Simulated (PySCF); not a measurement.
Gas-phase reaction: Ge(OH)4 + GeH2 = 2 O2 + Ge2H6

Computed with PySCF and rigid-rotor harmonic-oscillator thermochemistry at 1 bar. † marks an energy on the PBE0/def2-TZVP geometry and frequencies; other levels use their own. CCSD(T) freezes the core. Open shells (unrestricted): O2 (multiplicity 3); the rest are closed-shell singlets. Ge: all electrons, no relativistic terms. Ge(OH)4, GeH2: computed as isolated molecules; such fragments, hydroxides, amides, oligomers or adducts are transient or little studied in the gas. CCSD(T) isn't extrapolated to the basis-set limit.

| level | ΔH°(298 K), kJ |
|---|---|
| CCSD(T)/def2-TZVPP† | 877 |
| PBE0/def2-QZVP† | [?] |
| PBE0/def2-SVP† | [?] |
| PBE0/def2-TZVP | [?] |
| ωB97M-V/def2-TZVP† | 861 |
| ωB97X-V/def2-TZVP† | 810 |

**Question.** What belongs in the gaps?

**Answer.** 
- PBE0/def2-QZVP†, ΔH°(298 K), kJ: 816
- PBE0/def2-SVP†, ΔH°(298 K), kJ: 740
- PBE0/def2-TZVP, ΔH°(298 K), kJ: 792
